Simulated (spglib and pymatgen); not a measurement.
## SrLi$_{2}$Ta$_{2}$O$_{7}$ in Cmcm

Space group Cmcm (No. 63); a = 18.003 Å, b = 5.578 Å, c = 5.563 Å, α = β = γ = 90.00°

| atom | site | symmetry | x | y | z |
|---|---|---|---|---|---|
| Li | 8e | 2.. | 0.2598 | 0.0000 | 0.0000 |
| Sr | 4c | m2m | 0.0000 | 0.2553 | 0.2500 |
| Ta | 8g | ..m | 0.3838 | 0.2537 | 0.2500 |
| O | 8e | 2.. | 0.0966 | 0.0000 | 0.0000 |
| O | 8g | ..m | 0.2808 | 0.2783 | 0.2500 |
| O | 8e | 2.. | 0.3845 | 0.0000 | 0.0000 |
| O | 4c | m2m | 0.0000 | 0.7099 | 0.2500 |

Question: Generate every atomic position in the conventional cell.

Answer: 48 atoms, in fractional coordinates:

| atom | x | y | z |
|---|---|---|---|
| Li | 0.2402 | 0.5000 | 0.0000 |
| Li | 0.2402 | 0.5000 | 0.5000 |
| Li | 0.2598 | 0.0000 | 0.0000 |
| Li | 0.2598 | 0.0000 | 0.5000 |
| Li | 0.7402 | 0.0000 | 0.0000 |
| Li | 0.7402 | 0.0000 | 0.5000 |
| Li | 0.7598 | 0.5000 | 0.0000 |
| Li | 0.7598 | 0.5000 | 0.5000 |
| Sr | 0.0000 | 0.2553 | 0.2500 |
| Sr | 0.0000 | 0.7447 | 0.7500 |
| Sr | 0.5000 | 0.2447 | 0.7500 |
| Sr | 0.5000 | 0.7553 | 0.2500 |
| Ta | 0.1162 | 0.2463 | 0.7500 |
| Ta | 0.1162 | 0.7537 | 0.2500 |
| Ta | 0.3838 | 0.2537 | 0.2500 |
| Ta | 0.3838 | 0.7463 | 0.7500 |
| Ta | 0.6162 | 0.2537 | 0.2500 |
| Ta | 0.6162 | 0.7463 | 0.7500 |
| Ta | 0.8838 | 0.2463 | 0.7500 |
| Ta | 0.8838 | 0.7537 | 0.2500 |
| O | 0.0966 | 0.0000 | 0.0000 |
| O | 0.0966 | 0.0000 | 0.5000 |
| O | 0.4034 | 0.5000 | 0.0000 |
| O | 0.4034 | 0.5000 | 0.5000 |
| O | 0.5966 | 0.5000 | 0.0000 |
| O | 0.5966 | 0.5000 | 0.5000 |
| O | 0.9034 | 0.0000 | 0.0000 |
| O | 0.9034 | 0.0000 | 0.5000 |
| O | 0.2192 | 0.2217 | 0.7500 |
| O | 0.2192 | 0.7783 | 0.2500 |
| O | 0.2808 | 0.2783 | 0.2500 |
| O | 0.2808 | 0.7217 | 0.7500 |
| O | 0.7192 | 0.2783 | 0.2500 |
| O | 0.7192 | 0.7217 | 0.7500 |
| O | 0.7808 | 0.2217 | 0.7500 |
| O | 0.7808 | 0.7783 | 0.2500 |
| O | 0.1155 | 0.5000 | 0.0000 |
| O | 0.1155 | 0.5000 | 0.5000 |
| O | 0.3845 | 0.0000 | 0.0000 |
| O | 0.3845 | 0.0000 | 0.5000 |
| O | 0.6155 | 0.0000 | 0.0000 |
| O | 0.6155 | 0.0000 | 0.5000 |
| O | 0.8845 | 0.5000 | 0.0000 |
| O | 0.8845 | 0.5000 | 0.5000 |
| O | 0.0000 | 0.2901 | 0.7500 |
| O | 0.0000 | 0.7099 | 0.2500 |
| O | 0.5000 | 0.2099 | 0.2500 |
| O | 0.5000 | 0.7901 | 0.7500 |

Coordinates from mp-558054 of the Materials Project (computed, not measured). Analysis: spglib and pymatgen, 0.01 Å.
